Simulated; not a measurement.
Isomer energy: PBE against PBE0 for 11 period-3 main-group species (kcal/mol; each level at its own relaxed geometries; where no basis is named, def2-TZVP; DFT functionals carry a dispersion term only where D3 is named).

| species | quantity | PBE |
|---|---|---|
| SiH2(Me)2 (SMILES C[SiH2]C), singlet | CC[SiH3] (Cs) above C[SiH2]C (C2v) | 12.5 |
| Al2(mu-Me)2H4, singlet | bonds 1 Al–Al, 2 Al–C, 6 Al–H, 1 C–C, 5 C–H (Cs) above bonds 1 Al–Al, 4 Al–C, 4 Al–H, 6 C–H (C2v) | 6.3 |
| H6S2Si2 (SMILES [SiH3]SS[SiH3]), singlet | bonds 2 H–S, 4 H–Si, 3 S–Si (C1) above [SiH3]SS[SiH3] (C2) | 17.8 |
| Cl2H2OSi2, singlet | O=[Si](Cl)[SiH2]Cl (Cs) above Cl[Si@@H]1O[Si@@H]1Cl (Cs) | 15.6 |
| disilazane (SMILES [SiH3]N[SiH3]), singlet | bonds 3 H–N, 4 H–Si, 1 N–Si, 1 Si–Si (C1) above [SiH3]N[SiH3] (Cs) | 37.9 |
| [H5OSi2]+, singlet | [OH2+][SiH]=[SiH2] (C1) above [SiH2]=[O+][SiH3] (Cs) | 46.5 |
| SiH(Me)3 (SMILES C[SiH](C)C), singlet | CC(C)[SiH3] (Cs) above C[SiH](C)C (C3v) | 23.7 |
| FHOSi2, singlet | O[Si]#[Si]F (C1) above bonds 1 F–Si, 1 H–Si, 2 O–Si (C1) | 42.9 |
| H2O3Si2, singlet | O=[Si]1O[Si@H]1O (C1) above bonds 2 H–Si, 6 O–Si, 1 Si–Si (D3h) | 13.7 |
| H7NSi3 (SMILES N1[SiH2][SiH2][SiH2]1), singlet | bonds 2 H–N, 5 H–Si, 2 N–Si, 2 Si–Si (Cs) above N1[SiH2][SiH2][SiH2]1 (C2v) | 22.7 |
| Si(OH)4 (SMILES O[Si](O)(O)O), singlet | OO[SiH](O)O (C1) above O[Si](O)(O)O (S4) | 103.1 |

Problem. Predict the sign and size of the difference between PBE and PBE0 for these rows.

Solution. Over these rows PBE lies above PBE0 in 0 and below it in 11. Mean signed difference -3.37 kcal/mol (median -3.52), mean absolute 3.37 kcal/mol. Range: -7.1 (Si(OH)4 (SMILES O[Si](O)(O)O), singlet) to -0.1 (SiH2(Me)2 (SMILES C[SiH2]C), singlet); nearest: SiH2(Me)2 (SMILES C[SiH2]C), singlet; Al2(mu-Me)2H4, singlet; SiH(Me)3 (SMILES C[SiH](C)C), singlet.

```
species                                                                                                                                  quantity    PBE   PBE0  PBE − PBE0
----------------------------------------------  -------------------------------------------------------------------------------------------------  -----  -----  ----------
Si(OH)4 (SMILES O[Si](O)(O)O), singlet                                                                   OO[SiH](O)O (C1) above O[Si](O)(O)O (S4)  103.1  110.2        -7.1
FHOSi2, singlet                                                                          O[Si]#[Si]F (C1) above bonds 1 F–Si, 1 H–Si, 2 O–Si (C1)   42.9   49.0        -6.1
H2O3Si2, singlet                                                                  O=[Si]1O[Si@H]1O (C1) above bonds 2 H–Si, 6 O–Si, 1 Si–Si (D3h)   13.7   19.4        -5.7
[H5OSi2]+, singlet                                                                           [OH2+][SiH]=[SiH2] (C1) above [SiH2]=[O+][SiH3] (Cs)   46.5   51.8        -5.3
disilazane (SMILES [SiH3]N[SiH3]), singlet                                     bonds 3 H–N, 4 H–Si, 1 N–Si, 1 Si–Si (C1) above [SiH3]N[SiH3] (Cs)   37.9   42.0        -4.1
Cl2H2OSi2, singlet                                                                       O=[Si](Cl)[SiH2]Cl (Cs) above Cl[Si@@H]1O[Si@@H]1Cl (Cs)   15.6   19.2        -3.5
H7NSi3 (SMILES N1[SiH2][SiH2][SiH2]1), singlet                        bonds 2 H–N, 5 H–Si, 2 N–Si, 2 Si–Si (Cs) above N1[SiH2][SiH2][SiH2]1 (C2v)   22.7   25.6        -2.9
H6S2Si2 (SMILES [SiH3]SS[SiH3]), singlet                                               bonds 2 H–S, 4 H–Si, 3 S–Si (C1) above [SiH3]SS[SiH3] (C2)   17.8   19.8        -2.0
SiH2(Me)2 (SMILES C[SiH2]C), singlet                                                                           CC[SiH3] (Cs) above C[SiH2]C (C2v)   12.5   12.6        -0.1
Al2(mu-Me)2H4, singlet                          bonds 1 Al–Al, 2 Al–C, 6 Al–H, 1 C–C, 5 C–H (Cs) above bonds 1 Al–Al, 4 Al–C, 4 Al–H, 6 C–H (C2v)    6.3    6.3        -0.1
SiH(Me)3 (SMILES C[SiH](C)C), singlet                                                                     CC(C)[SiH3] (Cs) above C[SiH](C)C (C3v)   23.7   23.8        -0.1
```

Energies are electronic, between relaxed structures, without zero-point terms. PBE0 is itself an approximate functional, so these are differences between two approximations. How the rows were picked: each rests on the lowest structure that PBE0 found for a species, and only if it has the bonds drawn (isomer and cluster sets apart). 16 such values of this class stand on points that pass the checks (modes over 15 cm⁻¹, clear bonding, no singlet with degenerate open orbitals and, where defined, T1 under 0.022 for singlets or 0.03 for open shells and <S²> within 0.1 of the pure value); species with a large T1 in CCSD(T) are not taken. For 13 of them PBE reaches like points (same bonds, angles within 12°, torsions within 30°, angle sums at three-coordinate atoms within 8°) that pass too; the other 3 are left out, so the spread may be understated. These 11, one a species, are a random draw from those not tabulated elsewhere. Differences are taken before rounding.
